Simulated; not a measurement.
PtS$_{2}$ in Fm-3m

Space group Fm-3m (No. 225); a = b = c = 5.9715 Å, α = β = γ = 90.00°

| atom | site | symmetry | x | y | z |
|---|---|---|---|---|---|
| Pt | 4a | m-3m | 0.0000 | 0.0000 | 0.0000 |
| S | 8c | -43m | 0.2500 | 0.2500 | 0.2500 |

The cell is strained by +3 % along [100]; perpendicular directions and fractional coordinates are kept.

**Question.** Which space group has the crystal after this change?

**Answer.** Tetragonal, point group 4/mmm (order 16, from 48), Pearson symbol tI6. Sites in one of the equivalent settings:

Space group I4/mmm (No. 139); a = 4.223 Å, b = 4.223 Å, c = 6.151 Å, α = 90.00°, β = 90.00°, γ = 90.00°

```tsv
atom	site	symmetry	x	y	z
Pt	2a	4/mmm	0.0000	0.0000	0.0000
S	4d	-4m2	0.0000	0.5000	0.2500
```

The structure was relaxed: PBE, not spin-polarised, no dispersion term. This is a model phase: the elements were set into a structure type, and it need not exist. By spglib and pymatgen, symprec 0.01 Å.
